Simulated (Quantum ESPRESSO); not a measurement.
Field gradients of YHSe from a PBE PAW density (pw.x of a modified build of Quantum ESPRESSO, JTH datasets) with the all-electron reconstruction of Petrilli and co-workers. The input of pw.x:

```
&CONTROL
  calculation = 'scf'
  prefix = 'x'
  pseudo_dir = './pseudo'
  outdir = './out'
  tprnfor = .true.
/
&SYSTEM
  ibrav = 0
  nat = 3
  ntyp = 3
  ecutwfc = 60
  ecutrho = 240
  occupations = 'fixed'
  nbnd = 13
/
&ELECTRONS
  conv_thr = 1e-11
/
ATOMIC_SPECIES
Y 88.906 Y.GGA_PBE-JTH.UPF
H 1.008 H.GGA_PBE-JTH.UPF
Se 78.971 Se.GGA_PBE-JTH.UPF
CELL_PARAMETERS angstrom
    3.879339320049     0.000000000000     0.000000000000
   -1.939669660024     3.359606401062     0.000000000000
    0.000000000000     0.000000000000     3.837239000000
ATOMIC_POSITIONS crystal
Y      0.000000000000     0.000000000000     0.000000000000
H      0.333333333333     0.666666666667     0.000000000000
Se     0.666666666667     0.333333333333     0.500000000000
K_POINTS automatic
7 7 6 0 0 0
```
The cell was made here from a computed Materials Project entry: strained by -2 % along the unique axis and by +1 % across it, atoms relaxed (PBE without dispersion, pw.x of Quantum ESPRESSO, symmetry kept). The parent is YHSe in P-6m2; whether this form has been observed was not checked. Stability against distortions was not tested. The run has no spin polarisation.

Vzz is the sum of three terms, each taken along its main axis: the smooth valence density, the ions (nucleus and frozen core) with the augmentation charges of all other spheres, and the all-electron minus smooth density in the atom's own sphere. The split hangs on the datasets.  Cores are frozen. Against all-electron runs on small test molecules, this scheme's |Vzz| missed by −3 to +1 % on H. Y, Se had no test against all-electron runs.

```csv
site,smooth valence density,ions and other spheres,own sphere,Vzz (a.u.)
Y (atom 1),0.015,-0.011,___,___
H (atom 2),0.304,-0.349,___,___
Se (atom 3),-0.063,0.070,___,___
```

Task: Some entries are withheld; supply them.

Result: 
- Y (atom 1), own sphere: 0.276
- Y (atom 1), Vzz (a.u.): 0.279
- H (atom 2), own sphere: 0.000
- H (atom 2), Vzz (a.u.): -0.045
- Se (atom 3), own sphere: 0.277
- Se (atom 3), Vzz (a.u.): 0.284
